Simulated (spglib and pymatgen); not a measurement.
```cif
data_O26V12
_chemical_formula_sum 'V12 O26'
_space_group_name_H-M_alt 'Pc'
_space_group_IT_number 7
_space_group_name_Hall 'P -2yc'
_cell_length_a 10.25285
_cell_length_b 3.75287
_cell_length_c 12.22397
_cell_angle_alpha 90.000
_cell_angle_beta 100.817
_cell_angle_gamma 90.000
loop_
_space_group_symop_operation_xyz
  'x, y, z'
  'x, -y, z+1/2'
loop_
_atom_site_label
_atom_site_type_symbol
_atom_site_symmetry_multiplicity
_atom_site_Wyckoff_symbol
_atom_site_fract_x
_atom_site_fract_y
_atom_site_fract_z
_atom_site_occupancy
V1 V 2 a 0.36035 0.74865 0.41799 1
V2 V 2 a 0.63160 0.24768 0.09071 1
V3 V 2 a 0.36336 0.24801 0.21955 1
V4 V 2 a 0.62931 0.74826 0.28952 1
V5 V 2 a 0.99277 0.70659 0.34843 1
V6 V 2 a 0.00021 0.23195 0.14474 1
O1 O 2 a 0.99592 0.74167 0.18625 1
O2 O 2 a 0.38130 0.24863 0.38544 1
O3 O 2 a 0.40897 0.74825 0.25957 1
O4 O 2 a 0.99557 0.25005 0.00341 1
O5 O 2 a 0.19340 0.74552 0.38933 1
O6 O 2 a 0.19548 0.24176 0.18126 1
O7 O 2 a 0.40442 0.24936 0.06436 1
O8 O 2 a 0.99580 0.23955 0.32458 1
O9 O 2 a 0.60936 0.74770 0.12349 1
O10 O 2 a 0.58415 0.24821 0.24984 1
O11 O 2 a 0.79755 0.24319 0.11772 1
O12 O 2 a 0.79814 0.74340 0.32607 1
O13 O 2 a 0.58708 0.25013 0.94418 1
```

**Question.** Do the factor-group analysis of the Γ-point phonons.

**Answer.** Point group m, 38 atoms in the primitive cell, 114 modes. Γ = 57A' + 57A''. Acoustic: 2A' + A''. IR active: 55A' + 56A''. Raman active: 55A' + 56A''. Silent: none. (Labels as in phonopy's character tables, standard setting.)

Structure: Materials Project mp-1196958, relaxed with DFT. Worked out with spglib and pymatgen to 0.01 Å.
